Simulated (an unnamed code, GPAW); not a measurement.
# How Fe2SbAs (model structure) absorbs and reflects light

Aim: the dielectric function of Fe2SbAs (model structure), and the optical constants that follow from it. The structure is a model built here, which may or may not match a known phase. It was built so: 1 of the 2 Sb atoms of the cell replaced by As in the P6_3/mmc structure of FeSb. The cell is first relaxed with the unnamed code.

Program: GPAW 26.7.0. Level of theory: DFT, revPBE, plane-wave PAW (GPAW data sets), scalar-relativistic, RPA, optical limit. Results are calculated unless marked as measured.

### 1. Starting point

Symmetry: P-6m2, No. 187, hexagonal system. Conventional cell: a = 3.925 Å, b = 3.925 Å, c = 4.960 Å, α = 90.00°, β = 90.00°, γ = 120.00°. Sb has 6 Fe at 2.58 Å and 6 As at 3.36 Å nearest. Nearest to As lie 6 Fe at 2.58 Å and 6 Sb at 3.36 Å. Fe has 2 Fe at 2.48 Å and 3 As at 2.58 Å and 3 Sb at 2.58 Å nearest. 1 of the 2 Sb atoms of the cell replaced by As in the P6_3/mmc structure of FeSb. Farther neighbours are not listed.

As a file:

```cif
data_structure
_symmetry_space_group_name_H-M 'P 1'
_symmetry_Int_Tables_number 1
_cell_length_a 3.9252
_cell_length_b 3.9252
_cell_length_c 4.9596
_cell_angle_alpha 90.000
_cell_angle_beta 90.000
_cell_angle_gamma 120.000
_cell_volume 66.18
loop_
_atom_site_label
_atom_site_type_symbol
_atom_site_fract_x
_atom_site_fract_y
_atom_site_fract_z
_atom_site_occupancy
Sb1 Sb 0.33333 0.66667 0.25000 1
As2 As 0.66667 0.33333 0.75000 1
Fe3 Fe 0.00000 0.00000 0.50000 1
Fe4 Fe 0.00000 0.00000 0.00000 1
```

### 2. Relaxation

The structure was built or cut out here, so it is relaxed before any spectrum is computed.

This step: DFT, revPBE, plane-wave PAW, default files, scalar-relativistic, relaxation (unnamed code).

input.yaml

```yaml
crystal:
  lattice:
    - [3.92516605, 0.0, 0.0]
    - [-1.96258303, 3.39929351, 0.0]
    - [0.0, 0.0, 4.959631]
  atoms:
    - { symbol: Sb, position: [0.33333333, 0.66666667, 0.25] }
    - { symbol: As, position: [0.66666667, 0.33333333, 0.75] }
    - { symbol: Fe, position: [0.0, 0.0, 0.5], spin: 3.0 }
    - { symbol: Fe, position: [0.0, 0.0, 0.0], spin: 3.0 }
magnetization:
  spin_polarized: true
kpoints:
  mp_grid: { grid: [7, 7, 5] }
scf:
  occupations: { method: fermi_dirac, width: 0.05 }
hamiltonian:
  xc: revpbe
output:
  forces: true
  stress: true
  write_density: true
  write_potential: true
  elf: true
  volumetric_format: npy
relax:
  f_tol: 0.02
  max_steps: 50
  cell: {}
```

Launch:

```sh
$ dft run input.yaml --threads 1 --pin off --max-ram 4096MiB --backend cpu --events-out ev --progress --plain --runs-dir out
```

Numbers of over 12 decimals in the logs are rounded to 6 here.

Output:

```text
Engine: dft, aarch64-unknown-linux-gnu
Pseudopotentials: kind: paw
Pseudopotential: Sb, paw, valence charge 15, recommended cutoff 420 eV (normal), Sb.paw
Pseudopotential: As, paw, valence charge 15, recommended cutoff 420 eV (normal), As.paw
Pseudopotential: Fe, paw, valence charge 16, recommended cutoff 420 eV (normal), Fe.paw
Functional definition: revPBE
  parameter kappa = 1.245
  parameter beta = 0.066725
  exchange = pbe_x(kappa = kappa, mu = beta*pi^2/3)
  correlation = pbe_c(beta = beta)
Crystal: 4 atoms, lattice volume = 66.175 Å³
Basis set: ecut = 420 eV, 1313 PW (Γ), exchange–correlation on 54×54×72 points (8 copies of the dense FFT grid, shifted against one another)
Bands: 41, of which v1, the nominal top of the filled ones, is band 31 counted from 1 (30 counted from 0)
Symmetry: 12 space group operations
Space group: P-6m2 (ITA 187), of the structure as read, at distance tolerance 4.0e-5 Å
Magnetic group: BNS 187.209 (UNI 1439), of the structure as read, at distance tolerance 4.0e-5 Å
k-points: 24 of 245 (time reversal used)
Non-local potential: Sb, projectors of the file, l = 0: 2, l = 1: 2, l = 2: 2, l = 3: 2
Non-local potential: As, projectors of the file, l = 0: 2, l = 1: 2, l = 2: 3, l = 3: 1
Non-local potential: Fe, projectors of the file, l = 0: 3, l = 1: 2, l = 2: 3, l = 3: 1
PAW form: soft (Blöchl's): semilocal exchange-correlation on the pseudo side does not see the compensation charge
PAW frozen core: Sb, regenerated for the run's functional, and the local potential with it (the file was generated under x = pbe(κ = 0.804, μ = 0.219515), c = pbe(β = 0.066725))
PAW frozen core: As, regenerated for the run's functional, and the local potential with it (the file was generated under x = pbe(κ = 0.804, μ = 0.219515), c = pbe(β = 0.066725))
PAW frozen core: Fe, regenerated for the run's functional, and the local potential with it (the file was generated under x = pbe(κ = 0.804, μ = 0.219515), c = pbe(β = 0.066725))
PAW one-centre angular grid: Sb, 590 points (default); XC on 64 Gauss nodes
PAW one-centre angular grid: As, 590 points (default); XC on 64 Gauss nodes
PAW one-centre angular grid: Fe, 590 points (default); XC on 64 Gauss nodes
Initial density: superposition of atomic densities (chi_scale 0.1, normalization cell)
Starting moments: Σ|m| = 6 μB on 2 of 4 sites
Initial wavefunctions: pseudopotential atomic-orbital guess
Functional: x = revpbe(κ = 1.245, μ = 0.219515), c = pbe(β = 0.066725)
iter 1 solved again at ethr=1.31e-3 eV; its pass at ethr=3.10e-3 eV (dr2=8.12e-1 eV) is discarded
SCF iter   1: F=—  HF=-20316.497732 eV  |F-HF|=—  |Δ(HF+E_count)|=         —  Δρ=2.26e-2 (↑1.94e-2 ↓2.26e-2)  dr2=8.20e-1  dr2_m=6.95e-2  M=5.078 μB ∫|m|=5.612 μB  β_m=0.30  ethr=1.31e-3  ⟨swp⟩=1.1  Hψ=9795  notcnv=0
Mixer restart at iter 1: flushing history
preconditioner: auto → Kerker (q_TF=auto, 2.699 Å⁻¹)  [metal: Δε(μ)=0.011 eV  Ē_g=8.418 eV  σ=0.050 eV  W_gap=0.05  n_scr=22 (ndim 8)  ℏωp=23.3 eV  f_vac=0.000  D(μ)=5.71/eV (n_scr^D=72)]
spin=Collinear: Kerker preconditioning applied to the charge; magnetization (m = ρ↑ − ρ↓) channel mixes plain (no charge-response kernel on spin).
SCF iter   2: F=—  HF=-20316.991208 eV  |F-HF|=—  |Δ(HF+E_count)|=   4.93e-1  Δρ=2.03e-2 (↑1.40e-2 ↓2.03e-2)  dr2=7.53e-1  dr2_m=7.24e-2  M=4.884 μB ∫|m|=5.468 μB  β_m=0.65  ethr=1.31e-3  ⟨swp⟩=1.6  Hψ=2094  notcnv=0
SCF iter   3: F=—  HF=-20318.033314 eV  |F-HF|=—  |Δ(HF+E_count)|=    1.04e0  Δρ=2.37e-2 (↑1.15e-2 ↓2.37e-2)  dr2=7.29e-1  dr2_m=1.28e-1  M=4.497 μB ∫|m|=5.193 μB  β_m=0.36  ethr=1.21e-3  ⟨swp⟩=2.4  Hψ=2728  notcnv=0
SCF iter   4: F=—  HF=-20318.276011 eV  |F-HF|=—  |Δ(HF+E_count)|=   2.43e-1  Δρ=1.67e-2 (↑1.08e-2 ↓1.67e-2)  dr2=3.44e-1  dr2_m=8.18e-2  M=4.275 μB ∫|m|=4.990 μB  β_m=0.25  ethr=1.18e-3  ⟨swp⟩=2.0  Hψ=2657  notcnv=0  defer=128
SCF iter   5: F=—  HF=-20318.439477 eV  |F-HF|=—  |Δ(HF+E_count)|=   1.63e-1  Δρ=1.53e-2 (↑1.53e-2 ↓8.09e-3)  dr2=1.31e-1  dr2_m=4.88e-2  M=4.033 μB ∫|m|=4.742 μB  β_m=0.79  ethr=5.55e-4  ⟨swp⟩=2.1  Hψ=2632  notcnv=0  defer=128
SCF iter   6: F=—  HF=-20318.597518 eV  |F-HF|=—  |Δ(HF+E_count)|=         —  Δρ=8.95e-3 (↑8.95e-3 ↓7.54e-3)  dr2=2.23e-3  dr2_m=4.09e-2  M=3.253 μB ∫|m|=3.877 μB  β_m=0.91  ethr=2.11e-4  ⟨swp⟩=2.6  Hψ=3389  notcnv=0  defer=130
Mixer restart at iter 6: flushing history
SCF iter   7: F=—  HF=-20318.605596 eV  |F-HF|=—  |Δ(HF+E_count)|=   8.08e-3  Δρ=7.28e-3 (↑1.27e-3 ↓7.28e-3)  dr2=3.53e-2  dr2_m=6.58e-3  M=3.189 μB ∫|m|=3.793 μB  β_m=0.96  ethr=3.60e-6  ⟨swp⟩=2.4  Hψ=3835  notcnv=0  defer=130
SCF iter   8: F=—  HF=-20318.617598 eV  |F-HF|=—  |Δ(HF+E_count)|=   1.20e-2  Δρ=7.91e-3 (↑7.91e-3 ↓1.65e-3)  dr2=2.21e-2  dr2_m=9.75e-3  M=3.114 μB ∫|m|=3.703 μB  β_m=0.87  ethr=3.60e-6  ⟨swp⟩=3.0  Hψ=4201  notcnv=0  defer=130
SCF iter   9: F=—  HF=-20318.605600 eV  |F-HF|=—  |Δ(HF+E_count)|=   1.20e-2  Δρ=5.45e-4 (↑5.45e-4 ↓5.00e-4)  dr2=5.29e-4  dr2_m=3.05e-6  M=3.071 μB ∫|m|=3.648 μB  β_m=0.93  ethr=3.60e-6  ⟨swp⟩=2.0  Hψ=4182  notcnv=0  defer=130
SCF iter  10: F=—  HF=-20318.606801 eV  |F-HF|=—  |Δ(HF+E_count)|=   1.20e-3  Δρ=1.23e-3 (↑5.92e-4 ↓1.23e-3)  dr2=1.64e-3  dr2_m=7.49e-5  M=3.090 μB ∫|m|=3.667 μB  β_m=0.97  ethr=8.54e-7  ⟨swp⟩=2.0  Hψ=3457  notcnv=0  defer=130
SCF iter  11: F=—  HF=-20318.606922 eV  |F-HF|=—  |Δ(HF+E_count)|=   1.21e-4  Δρ=2.13e-4 (↑2.13e-4 ↓1.12e-4)  dr2=5.09e-5  dr2_m=1.97e-6  M=3.102 μB ∫|m|=3.681 μB  β_m=0.81  ethr=8.54e-7  ⟨swp⟩=2.0  Hψ=3221  notcnv=0  defer=130
SCF iter  12: F=—  HF=-20318.606899 eV  |F-HF|=—  |Δ(HF+E_count)|=   2.37e-5  Δρ=8.28e-5 (↑3.93e-5 ↓8.28e-5)  dr2=5.28e-6  dr2_m=1.56e-6  M=3.103 μB ∫|m|=3.682 μB  β_m=0.91  ethr=8.21e-8  ⟨swp⟩=2.0  Hψ=3107  notcnv=0  defer=130
SCF iter  13: F=—  HF=-20318.606900 eV  |F-HF|=—  |Δ(HF+E_count)|=   1.84e-6  Δρ=3.44e-5 (↑2.72e-5 ↓3.44e-5)  dr2=8.10e-7  dr2_m=4.63e-7  M=3.101 μB ∫|m|=3.681 μB  β_m=0.95  ethr=8.51e-9  ⟨swp⟩=2.1  Hψ=2681  notcnv=0  defer=130
SCF iter  14: F=—  HF=-20318.606901 eV  |F-HF|=—  |Δ(HF+E_count)|=   3.76e-7  Δρ=1.77e-5 (↑6.52e-6 ↓1.77e-5)  dr2=1.74e-7  dr2_m=6.71e-8  M=3.102 μB ∫|m|=3.681 μB  β_m=0.98  ethr=1.31e-9  ⟨swp⟩=2.0  Hψ=2725  notcnv=0  defer=130
SCF iter  15: F=—  HF=-20318.606901 eV  |F-HF|=—  |Δ(HF+E_count)|=   4.45e-8  Δρ=4.71e-6 (↑1.90e-6 ↓4.71e-6)  dr2=3.26e-8  dr2_m=2.58e-9  M=3.102 μB ∫|m|=3.681 μB  β_m=0.99  ethr=2.81e-10  ⟨swp⟩=2.0  Hψ=2589  notcnv=0  defer=130
[...]
SCF iter  10: F=—  HF=-20318.669242 eV  |F-HF|=—  |Δ(HF+E_count)|=   2.66e-7  Δρ=8.61e-6 (↑3.35e-6 ↓8.61e-6)  dr2=1.05e-7  dr2_m=8.91e-9  M=3.046 μB ∫|m|=3.585 μB  β_m=0.95  ethr=3.75e-10  ⟨swp⟩=2.0  Hψ=2559  notcnv=0
SCF iter  11: F=-20318.669242 eV  HF=-20318.669242 eV  |F-HF|=7.88e-8  |Δ(HF+E_count)|=   8.04e-8  Δρ=7.25e-6 (↑4.26e-6 ↓7.25e-6)  dr2=1.02e-7  dr2_m=3.23e-9  M=3.046 μB ∫|m|=3.586 μB  ethr=1.70e-10  ⟨swp⟩=5.7  Hψ=11579  notcnv=0
SCF 3 converged in 11 iterations: F = -20318.669242 eV  dr2 = 1.02e-7
relax step   3: F+E_penalty+E_count = -20318.66924198 eV  Δ(F+E_penalty+E_count) = -2.512e-2 eV  max|allowed force component| = 2.000e-3 eV/Å  Δτ_max = 0.0437 Å  P = +0.093 GPa  Ω = 65.669 Å³  energy of the carried Pulay correction = +1.941e-4 eV  (11 SCF iters, dr2 threshold 4.00e-7 eV, accepted)
[...]
relax step   4: F+E_penalty+E_count = -20318.66947202 eV  Δ(F+E_penalty+E_count) = -2.300e-4 eV  max|allowed force component| = 1.205e-2 eV/Å  Δτ_max = 0.0015 Å  P = -0.133 GPa  Ω = 65.770 Å³  energy of the carried Pulay correction = +1.554e-4 eV  (8 SCF iters, dr2 threshold 4.00e-7 eV, accepted)
[...]
relax step   5: F+E_penalty+E_count = -20318.66955967 eV  Δ(F+E_penalty+E_count) = -8.765e-5 eV  max|allowed force component| = 2.085e-4 eV/Å  Δτ_max = 0.0004 Å  P = -0.010 GPa  Ω = 65.687 Å³  energy of the carried Pulay correction = +1.874e-4 eV  (7 SCF iters, dr2 threshold 1.22e-7 eV, accepted)
Initial wavefunctions: pseudopotential atomic-orbital guess (no wavefunctions were taken with the density)
iter 1 solved again at ethr=4.79e-8 eV; its pass at ethr=3.10e-3 eV (dr2=2.97e-5 eV) is discarded
SCF iter   1: F=—  HF=-20318.669151 eV  |F-HF|=—  |Δ(HF+E_count)|=         —  Δρ=1.27e-4 (↑1.27e-4 ↓1.02e-4)  dr2=8.94e-7  dr2_m=1.10e-7  M=3.034 μB ∫|m|=3.570 μB  β_m=0.65  ethr=4.79e-8  ⟨swp⟩=3.8  Hψ=13173  notcnv=0
preconditioner: auto → none  [metal: Δε(μ)=0.049 eV  Ē_g=8.249 eV  σ=0.050 eV  W_gap=0.23  n_scr=8 (ndim 8)  ℏωp=23.4 eV  f_vac=0.004  D(μ)=4.90/eV (n_scr^D=52)]
SCF iter   2: F=—  HF=-20318.669383 eV  |F-HF|=—  |Δ(HF+E_count)|=   2.32e-4  Δρ=4.53e-5 (↑4.53e-5 ↓3.56e-5)  dr2=1.48e-7  dr2_m=2.42e-8  M=3.034 μB ∫|m|=3.570 μB  β_m=0.57  ethr=1.44e-9  ⟨swp⟩=2.0  Hψ=2461  notcnv=0
SCF iter   3: F=—  HF=-20318.669409 eV  |F-HF|=—  |Δ(HF+E_count)|=   2.62e-5  Δρ=2.09e-5 (↑2.09e-5 ↓1.41e-5)  dr2=1.03e-7  dr2_m=1.88e-8  M=3.033 μB ∫|m|=3.570 μB  β_m=0.48  ethr=2.38e-10  ⟨swp⟩=2.0  Hψ=3475  notcnv=0
SCF iter   4: F=—  HF=-20318.669413 eV  |F-HF|=—  |Δ(HF+E_count)|=   4.36e-6  Δρ=3.62e-6 (↑2.77e-6 ↓3.62e-6)  dr2=2.29e-9  dr2_m=3.67e-9  M=3.034 μB ∫|m|=3.570 μB  β_m=0.74  ethr=1.67e-10  ⟨swp⟩=2.0  Hψ=2415  notcnv=0
SCF iter   5: F=—  HF=-20318.669413 eV  |F-HF|=—  |Δ(HF+E_count)|=   1.09e-7  Δρ=3.38e-6 (↑3.38e-6 ↓2.53e-6)  dr2=6.42e-10  dr2_m=4.69e-9  M=3.033 μB ∫|m|=3.570 μB  β_m=0.87  ethr=3.69e-12  ⟨swp⟩=2.0  Hψ=3390  notcnv=0
SCF iter   6: F=—  HF=-20318.669413 eV  |F-HF|=—  |Δ(HF+E_count)|=   1.71e-8  Δρ=2.58e-6 (↑2.58e-6 ↓7.67e-7)  dr2=4.87e-9  dr2_m=1.24e-9  M=3.033 μB ∫|m|=3.570 μB  β_m=0.85  ethr=1.04e-12  ⟨swp⟩=3.0  Hψ=4012  notcnv=0
SCF iter   7: F=—  HF=-20318.669413 eV  |F-HF|=—  |Δ(HF+E_count)|=   1.43e-9  Δρ=7.37e-7 (↑5.37e-7 ↓7.37e-7)  dr2=2.02e-9  dr2_m=1.72e-11  M=3.033 μB ∫|m|=3.570 μB  β_m=0.63  ethr=1.04e-12  ⟨swp⟩=2.4  Hψ=3438  notcnv=0
SCF iter   8: F=—  HF=-20318.669413 eV  |F-HF|=—  |Δ(HF+E_count)|=  9.46e-11  Δρ=1.75e-7 (↑8.57e-8 ↓1.75e-7)  dr2=2.21e-11  dr2_m=4.05e-12  M=3.033 μB ∫|m|=3.570 μB  β_m=0.71  ethr=1.04e-12  ⟨swp⟩=2.3  Hψ=3420  notcnv=0
SCF iter   9: F=—  HF=-20318.669413 eV  |F-HF|=—  |Δ(HF+E_count)|=  1.67e-10  Δρ=5.01e-8 (↑2.79e-8 ↓5.01e-8)  dr2=2.11e-12  dr2_m=3.64e-13  M=3.033 μB ∫|m|=3.570 μB  β_m=0.74  ethr=1.00e-12  ⟨swp⟩=1.6  Hψ=2112  notcnv=0
SCF iter  10: F=-20318.669413 eV  HF=-20318.669413 eV  |F-HF|=2.55e-11  |Δ(HF+E_count)|=  2.18e-11  Δρ=1.39e-7 (↑5.08e-8 ↓1.39e-7)  dr2=2.48e-11  dr2_m=1.41e-12  M=3.033 μB ∫|m|=3.570 μB  ethr=1.00e-12  ⟨swp⟩=4.0  Hψ=7778  notcnv=0
SCF 6 converged in 10 iterations: F = -20318.669413 eV  dr2 = 2.48e-11
relax step   6: F+E_penalty+E_count = -20318.66941328 eV  Δ(F+E_penalty+E_count) = +1.464e-4 eV  max|allowed force component| = 1.782e-4 eV/Å  Δτ_max = 0.0000 Å  P = -0.009 GPa  Ω = 65.687 Å³  stress off target by 1.26e-2 GPa  SCF on the basis re-selected at this cell (its energy is not comparable with the rows above)  (10 SCF iters)
basis re-selected at this cell: Δ(F+E_penalty+E_count) = +1.464e-4 eV, ΔP = +0.001 GPa vs the last step (what re-selecting the basis moved, of the pressure what is left beyond the Pulay correction that the steps carried, after the strain that the cell walked since its last selection, with what the two solves' SCF thresholds leave and, on support functions, any second-order correction that the steps lacked; it is no m [...]
SCF converged after 10 iterations
Magnetization: 3.0333 μB (32.5167 up, 29.4833 down)
Absolute magnetization: 3.5718 μB (∫|ρ↑−ρ↓|, with the PAW one-centre terms)
Spin contamination: 0.1061 ħ² per cell (⟨S²⟩ above its minimum at these occupations)
Per-site moments (μB) at R_I (Å): [(-0.069267, 1.075837), (-0.054085, 1.046648), (1.584250, 0.973597), (1.584250, 0.973597)]
Free energy (F): -20318.669413 eV
Harris-Foulkes:  -20318.669413 eV  (|F-HF|=2.55e-11)
Internal energy: -20318.629895 eV  (E = F + TS)
E sigma→0 (E₀):  -20318.649654 eV
Entropy (-TS):   -0.039519 eV (-9.880 meV/atom)
Fermi energy:    14.882806 eV
--- Per-component energies (eV) ---
  E_band       = -804.567521
  E_kinetic    = 1016.587746
  E_local      = -7861.897803  (includes V_loc(G=0)·N_el)
  E_nonlocal   = 131.552492
  E_hartree    = 3628.505457
  E_xc         = -454.079743
  E_vxc        = -479.652544  (∫ρ·V_xc dr)
  E_paw        = -9165.951833  (= ΣΔE_a)
  E_vpaw       = -868.170602  (= ΣTr[D̂ρ^β])
  E_aug_tail   = 0.001868  (compensation charges beyond the density's cutoff)
  E_ewald      = -7613.104221
  E_core_change = -0.243858  (= ΣΔE_core)
  E_smearing   = -0.039519  (= −TS)
  E_closure    = 0.000000  (closes the sum)
  Σ components = -20318.669413   (vs F -20318.669413, Δ=0.00e0)
--- Forces (eV/Å), atoms counted from 1 ---
  atom   1  Sb     0.00000000     0.00000000     0.00000000
  atom   2  As     0.00000000    -0.00000000     0.00000000
  atom   3  Fe     0.00000000     0.00000000     0.00017822
  atom   4  Fe     0.00000000     0.00000000    -0.00017822
  max |Σ_I F_I| component: 2.60e-17 eV/Å
--- Stress (GPa, compression-positive) ---
       -0.012565       0.000000       0.000000
        0.000000      -0.012565       0.000000
        0.000000       0.000000      -0.000852
  P = ⅓ Tr σ = -0.0087 GPa (-0.087 kbar)
--- Band table (eV; the first three rows and the last of 48) ---
  k-point 0 ↑: bands = [... 27 lower, 13.1090, 13.8461, 13.8461, 15.4352, 15.4352, 15.7172, 17.9364, 17.9420, ... 6 higher]
  k-point 1 ↑: bands = [... 27 lower, 12.7833, 13.5378, 13.5378, 15.2886, 15.9702, 15.9702, 17.2251, 17.9255, ... 6 higher]
  k-point 2 ↑: bands = [... 27 lower, 12.5946, 13.1251, 13.1251, 14.5938, 15.7617, 16.7222, 16.7222, 17.8568, ... 6 higher]
  k-point 23 ↓: bands = [... 27 lower, 14.4844, 14.5537, 14.7548, 15.0627, 15.4622, 15.5014, 15.9006, 18.6782, ... 6 higher]
--- Relaxed structure (5 steps of the walk, 5 accepted, 1 SCFs on fresh bases) ---
  F+E_penalty+E_count = -20318.66941328 eV   max|allowed force component| = 1.782e-4 eV/Å   (the final SCF, on the basis selected at the relaxed cell)
  cell:  # Å, volume = 65.6866 Å³
    - [3.890511, 2.8612644137818967e-9, 0]
    - [-1.945255, 3.369281, 0]
    - [0, -1.4213887352298147e-19, 5.011101]
  atoms:
    - { symbol: Sb, position: [0.333333, 0.666667, 0.25] }
    - { symbol: As, position: [0.666667, 0.333333, 0.750000] }
    - { symbol: Fe, position: [-1.9572111488082271e-19, -3.914422292630145e-19, 0.514499] }
    - { symbol: Fe, position: [1.9572111488082317e-19, 3.9144222926301456e-19, -0.014499] }
```

It took 86 s on 1 thread of Arm Neoverse V2, shared host; peak memory 0.42 GiB.

The steps of the relaxation:

```csv
step,energy less that of the first step (eV),largest force component (eV/Å),pressure (GPa),volume (Å³)
1,0.0000,0.8764,-0.19,66.18
2,-0.0372,0.5272,-0.28,66.07
3,-0.0623,0.0020,0.09,65.67
4,-0.0626,0.0120,-0.13,65.77
5,-0.0627,0.0002,-0.01,65.69
6*,-0.0625,0.0002,-0.01,65.69
```

Relaxation steps marked * repeat the geometry before them on a plane-wave basis chosen anew for their cell, so energy and pressure can jump there.

The run keeps the 12 symmetry operations that it works with, so distortions that break them were not tested.

```csv
"conventional cell, symmetrised",before,after,change
a (Å),3.925,3.891,-0.9 %
b (Å),3.925,3.891,-0.9 %
c (Å),4.960,5.011,+1.0 %
volume (Å³/atom),16.54,16.42,-0.7 %
```

The atoms that moved most (Å, as changes of fractional coordinates times the final cell):

```csv
atom,dx,dy,dz,length
Fe3,0.000,0.000,0.073,0.073
Fe4,0.000,0.000,-0.073,0.073
```

The relaxed structure:

```xyz
4
Lattice="3.8905 0.0000 0.0000 -1.9453 3.3693 0.0000 0.0000 0.0000 5.0111" Properties=species:S:1:pos:R:3 pbc="T T T"
Sb    0.0000    2.2462    1.2528
As    1.9453    1.1231    3.7583
Fe    0.0000    0.0000    2.5782
Fe    0.0000    0.0000   -0.0727
```

The relaxation ends with a largest force component of 1.8e-4 eV/Å and a pressure of -0.01 GPa.

[end of part 1 of 2]

[Machine, clock and banner lines and Python warnings are left out of the logs.]

[Logs are printed without paths, hosts, clocks, repeated set-up lines and the standing remarks that a program may print on its own settings, such as how far it seeks lower states.]

[Hosts, paths, dates, database ids (printed as entryN), source tags and the programs' standing remarks are cut or masked in the printed files.]
